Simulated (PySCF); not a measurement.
cyanogen (C₂N₂), singlet, at a GFN2-xTB geometry; DF-HF/6-31G* run with PySCF.

PySCF was given this input:
```python
from pyscf import gto, scf

mol = gto.Mole()
mol.atom = '''
    N    -0.000000   -0.000000   -1.835109
    C    -0.000000   -0.000000   -0.689099
    C     0.000000    0.000000    0.689099
    N     0.000000    0.000000    1.835109
'''
mol.basis = '6-31g*'
mol.charge = 0
mol.spin = 0
mol.verbose = 4
mol.build()

mf = scf.RHF(mol)
mf = mf.density_fit(auxbasis='def2-universal-jkfit')
mf.kernel()
```

What the program printed (banner, timings and long lists left out):

```
PySCF version 2.14.0

[INPUT] verbose = 4
[INPUT] num. atoms = 4
[INPUT] num. electrons = 26
[INPUT] charge = 0
[INPUT] spin (= nelec alpha-beta = 2S) = 0
[INPUT] symmetry False subgroup None
[INPUT] Mole.unit = angstrom
[INPUT] Symbol           X                Y                Z      unit          X                Y                Z       unit  Magmom
[INPUT]  1 N      0.000000000000   0.000000000000  -1.835109000000 AA    0.000000000000   0.000000000000  -3.467853418724 Bohr   0.0
[INPUT]  2 C      0.000000000000   0.000000000000  -0.689099000000 AA    0.000000000000   0.000000000000  -1.302208382712 Bohr   0.0
[INPUT]  3 C      0.000000000000   0.000000000000   0.689099000000 AA    0.000000000000   0.000000000000   1.302208382712 Bohr   0.0
[INPUT]  4 N      0.000000000000   0.000000000000   1.835109000000 AA    0.000000000000   0.000000000000   3.467853418724 Bohr   0.0

nuclear repulsion = 77.2849163188434
number of shells = 24
number of NR pGTOs = 108
number of NR cGTOs = 56
basis = 6-31g*
ecp = {}

******** <class 'pyscf.df.df_jk.DFRHF'> ********
method = DFRHF
initial guess = minao
damping factor = 0
level_shift factor = 0
DIIS = <class 'pyscf.scf.diis.CDIIS'>
diis_start_cycle = 1
diis_space = 8
diis_damp = 0
SCF conv_tol = 1e-09
SCF conv_tol_grad = None
SCF max_cycles = 50
direct_scf = False
Set gradient conv threshold to 3.16228e-05
Initial guess from minao.
******** <class 'pyscf.df.df.DF'> ********
auxbasis = def2-universal-jkfit
init E= -185.288878864853
  HOMO = -0.366526388686007  LUMO = -0.00898624948718127  gap/eV = 9.72916
cycle= 1 E= -184.465668617527  delta_E= 0.823  |g|= 0.644  |ddm|= 2.73
  HOMO = -0.529156027642616  LUMO = 0.0144222859582284  gap/eV = 14.79152
cycle= 2 E= -184.504458929459  delta_E= -0.0388  |g|= 0.628  |ddm|= 1.03
  HOMO = -0.510268579800405  LUMO = 0.0491523899868917  gap/eV = 15.22262
cycle= 3 E= -184.587060312342  delta_E= -0.0826  |g|= 0.0636  |ddm|= 0.574
  HOMO = -0.491842381738931  LUMO = 0.0715070083357272  gap/eV = 15.32952
cycle= 4 E= -184.588866477803  delta_E= -0.00181  |g|= 0.0221  |ddm|= 0.118
  HOMO = -0.496585924590016  LUMO = 0.0685756874365406  gap/eV = 15.37883
cycle= 5 E= -184.589072164045  delta_E= -0.000206  |g|= 0.00452  |ddm|= 0.0576
  HOMO = -0.49604217420383  LUMO = 0.0687716039974475  gap/eV = 15.36937
cycle= 6 E= -184.589080107929  delta_E= -7.94e-06  |g|= 0.000918  |ddm|= 0.0117
  HOMO = -0.496052539038697  LUMO = 0.0688215847224101  gap/eV = 15.37101
cycle= 7 E= -184.589080347474  delta_E= -2.4e-07  |g|= 7.2e-05  |ddm|= 0.00157
  HOMO = -0.496036439138012  LUMO = 0.0688187117057862  gap/eV = 15.37049
cycle= 8 E= -184.58908034977  delta_E= -2.3e-09  |g|= 1.1e-05  |ddm|= 0.000192
  HOMO = -0.496036880891192  LUMO = 0.0688167576215014  gap/eV = 15.37045
cycle= 9 E= -184.589080349825  delta_E= -5.5e-11  |g|= 1.33e-06  |ddm|= 3.01e-05
  HOMO = -0.496036898920636  LUMO = 0.0688167594999097  gap/eV = 15.37045
Extra cycle  E= -184.589080349826  delta_E= -9.09e-13  |g|= 4.97e-07  |ddm|= 3.32e-06
converged SCF energy = -184.589080349826
```
